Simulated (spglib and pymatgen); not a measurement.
## MnCO₃ structure problem

MnCO3: triclinic, a = 3.8514 Å, b = 4.8673 Å, c = 6.2000 Å, α = 89.54°, β = 73.79°, γ = 89.89°.

Q: Compute d for (112) and (102) and their interplanar angle.

A: d(112) = 2.381 Å, d(102) = 2.719 Å, angle between normals 29.3°; both lie in the zone [2 0 -1].

Q: Give the spacings of the planes (3 -1 0) and (302) and the angle between them.

A: d(3 -1 0) = 1.195 Å, d(302) = 1.271 Å, angle between normals 27.8°; both lie in the zone [-2 -6 3].

Q: Give the spacings of the planes (3 0 -1) and (-1 -1 3) and the angle between them.

A: d(3 0 -1) = 1.145 Å, d(-1 -1 3) = 1.496 Å, angle between normals 137.6°; both lie in the zone [-1 -8 -3].

Structure: Materials Project mp-1078473, relaxed with DFT. Worked out with spglib and pymatgen to 0.01 Å.
